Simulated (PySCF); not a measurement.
Gas-phase reaction: NF₃ + O ⇌ NO + 3 F

Method: PySCF energies plus ideal-gas RRHO corrections (1 bar). 'Table' is the NASA 1993 thermochemical table (part measured, part estimated). After a fit of one offset per element over all species, the range-separated, M06-2X, PBE0/def2-QZVP and CCSD(T)/def2-TZVPP enthalpies, where run, lie to one side of the table for NF₃ (-20 kJ/mol): a fault of the table's entry, another state or a shared error of the levels is possible; this was not checked at source. † marks an energy on the PBE0/def2-TZVP geometry and frequencies. MP2 freezes the core. Open shells (unrestricted): O (multiplicity 3), NO (multiplicity 2), F (multiplicity 2); the rest are closed-shell singlets. Spin-orbit splitting is ignored; it lowers the true energy and changes the entropy of O, NO, F. MP2 isn't extrapolated to the basis-set limit.

M06-2X/def2-TZVP† gives ΔH°(298 K) = 216.2 kJ.

Q: What does MP2/def2-TZVPP† give, and where does the table lie?

A: MP2/def2-TZVPP†: 225.4 kJ. Table: 212.0 kJ.
